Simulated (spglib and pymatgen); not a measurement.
```cif
data_Br20Pr4Rb8
_chemical_formula_sum 'Rb8 Pr4 Br20'
_space_group_name_H-M_alt 'Pnma'
_space_group_IT_number 62
_space_group_name_Hall '-P 2ac 2n'
_cell_length_a 13.85453
_cell_length_b 9.38185
_cell_length_c 8.68665
_cell_angle_alpha 90.000
_cell_angle_beta 90.000
_cell_angle_gamma 90.000
loop_
_atom_site_label
_atom_site_type_symbol
_atom_site_symmetry_multiplicity
_atom_site_Wyckoff_symbol
_atom_site_fract_x
_atom_site_fract_y
_atom_site_fract_z
_atom_site_occupancy
Rb1 Rb 8 d 0.17239 0.00434 0.94584 1
Pr1 Pr 4 c 0.00518 0.25000 0.42408 1
Br1 Br 4 c 0.17701 0.25000 0.62466 1
Br2 Br 8 d 0.07547 0.54400 0.33525 1
Br3 Br 4 c 0.00979 0.25000 0.08172 1
Br4 Br 4 c 0.29799 0.25000 0.16069 1
```

Problem. Treat the ions as point charges Rb +1, Pr +3, Br -1: what are the Madelung potentials and the lattice sum per formula unit?

Solution. Ewald energy -58.10 eV per Rb2PrBr5 (-5606 kJ/mol). Potentials: Rb (8d) -8.25 V, Pr (4c) -19.58 V, Br (4c at 0.177, 0.250, 0.625) 7.77 V, Br (8d) 8.83 V, Br (4c at 0.010, 0.250, 0.082) 7.40 V, Br (4c at 0.298, 0.250, 0.161) 8.15 V (zero of potential: the cell average). This is the point-charge term alone, without repulsion, polarisation or covalency.

The structure is the DFT-relaxed one (GGA, GGA+U or r2SCAN) of Materials Project entry mp-1209488. Worked out with spglib and pymatgen to 0.01 Å.
